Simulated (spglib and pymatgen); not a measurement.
# ZnPd3 in I4/mmm

```cif
data_Pd6Zn2
_chemical_formula_sum 'Zn2 Pd6'
_space_group_name_H-M_alt 'I4/mmm'
_space_group_IT_number 139
_space_group_name_Hall '-I 4 2'
_cell_length_a 3.90765
_cell_length_b 3.90765
_cell_length_c 7.64884
_cell_angle_alpha 90.000
_cell_angle_beta 90.000
_cell_angle_gamma 90.000
loop_
_atom_site_label
_atom_site_type_symbol
_atom_site_symmetry_multiplicity
_atom_site_Wyckoff_symbol
_atom_site_fract_x
_atom_site_fract_y
_atom_site_fract_z
_atom_site_occupancy
Zn1 Zn 2 a 0.00000 0.00000 0.00000 1
Pd1 Pd 4 d 0.00000 0.50000 0.25000 1
Pd2 Pd 2 b 0.00000 0.00000 0.50000 1
```

Q: Decompose the zone-centre vibrations into irreducible representations and say which are IR or Raman active.

A: Point group 4/mmm, 4 atoms in the primitive cell, 12 modes. Γ = B1g + Eg + 3A2u + 3Eu. Acoustic: A2u + Eu. IR active: 2A2u + 2Eu. Raman active: B1g + Eg. Silent: none. (Labels as in phonopy's character tables, standard setting.)

The structure is the DFT-relaxed one (GGA, GGA+U or r2SCAN) of Materials Project entry mp-865425. (spglib and pymatgen; tolerance 0.01 Å.)
